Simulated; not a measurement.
Potential energy curve for CH, doublet.

Methods: UKS-BLYP = unrestricted BLYP/cc-pVTZ run with an electronic-structure code; UCCSD(T) = CCSD(T) on UHF/cc-pVTZ, frozen core; CASSCF(5,5)/cc-pVTZ; ROCCSDT = CCSDT on ROHF/cc-pVTZ, frozen core.

Energies are in mEh, each relative to the lowest point of its own curve near equilibrium.

```
R / Å  UKS-BLYP  UCCSD(T)  CASSCF(5,5)  ROCCSDT
-----  --------  --------  -----------  -------
0.90       41.8      40.4         42.6     40.3
0.94       26.3      24.8         26.7     24.7
1.02        7.6       6.6          7.7      6.5
1.04        5.0       4.1          5.0      4.1
1.09        1.0         ?          1.0        ?
1.13        0.0       0.0          0.0      0.0
1.16        0.3       0.6          0.3      0.6
1.20        1.8       2.5          1.9      2.6
1.23        3.5       4.7          3.7      4.7
1.30        9.3      11.3          9.6     11.4
1.37       16.7      19.5         17.1     19.6
1.54       37.8      41.9         37.6     42.0
1.71       59.6      64.4         57.6     63.9
1.86       77.6      82.1         72.8     80.9
1.99       91.5      95.3         83.7     93.2
2.23      110.7     113.1            ?        —
2.49      122.6     123.2            ?        —
2.80      129.8     127.4        111.3        —
3.09      132.8     128.6            ?        —
3.42      134.5     129.1        113.7        —
3.93      135.4     129.3        114.1        —
4.59      135.7     129.4            ?        —
```

Complete the blanks.


- 1.09, UCCSD(T): 0.6
- 1.09, ROCCSDT: 0.5
- 2.23, CASSCF(5,5): 98.1
- 2.49, CASSCF(5,5): 106.8
- 3.09, CASSCF(5,5): 113.0
- 4.59, CASSCF(5,5): 114.2

A dash means that the run gave no value there, or that the column was ended at a point which the program doubted or which failed a test of continuity chosen for this set; such a test can also cut sound points.

The unrestricted determinant behind UKS-BLYP is spin-contaminated at 2.23 to 4.59 Å (<S²> up to 1.8, against 0.75 for a pure doublet). The unrestricted determinant behind UCCSD(T) is spin-contaminated at 0.90 to 4.59 Å (<S²> up to 1.8, against 0.75 for a pure doublet). The T1 diagnostic of CCSD on the restricted reference of ROCCSDT exceeds 0.045 at 1.99 to 2.23 Å.
